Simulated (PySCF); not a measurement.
Gas-phase reaction: 2 NH ⇌ NH2 + N

Energies from PySCF (xtb for GFN2), thermal terms from the rigid-rotor harmonic-oscillator model, ideal gas at 1 bar. The comparison is the NASA 1993 polynomial table, which mixes measured and estimated data. † marks an energy on the PBE0/def2-TZVP geometry and frequencies; other levels use their own. MP2 and CCSD(T) freeze the core. 6-31G* has spherical d functions here. Open shells (unrestricted): NH (multiplicity 3), NH2 (multiplicity 2), N (multiplicity 4). GFN2 has no spin-polarisation term. B3LYP is the form with VWN-RPA correlation. MP2 isn't extrapolated to the basis-set limit; its ΔH°(298 K) is -72.2 kJ in def2-SVP and -72.7 kJ in def2-TZVPP. CCSD(T) isn't extrapolated to the basis-set limit; its ΔH°(298 K) is -62.7 kJ in def2-SVP and -61.0 kJ in def2-TZVPP. The harmonic model lacks anharmonicity and excited electronic states, which grow with temperature; levels with a mode under 35 cm⁻¹ are left out. The table's entry may be an old estimate for NH, NH2 (not checked at source).

| level | ΔH°(298 K), kJ | minus table | ΔG°(800 K), kJ |
|---|---|---|---|
| table | -52.2 | - | -40.2 |
| B3LYP/def2-TZVP† | -39.6 | 12.6 | -27.5 |
| CCSD(T)/def2-TZVPP† | -61.0 | -8.8 | -48.9 |
| GFN2-xTB | -21.6 | 30.6 | -9.6 |
| HF/6-31G* | -54.3 | -2.1 | -42.2 |
| MP2/def2-SVP† | -72.2 | -20.0 | -60.1 |
| MP2/def2-TZVPP† | -72.7 | -20.5 | -60.6 |
| PBE/def2-SVP | -39.6 | 12.6 | -27.4 |
| PBE0/def2-QZVP† | -43.9 | 8.3 | -31.7 |
| PBE0/def2-TZVP | -42.9 | 9.3 | -30.8 |
| LDA/def2-TZVP† | -61.4 | -9.2 | -49.2 |
| ωB97X-V/def2-TZVP† | -50.5 | 1.7 | -38.3 |
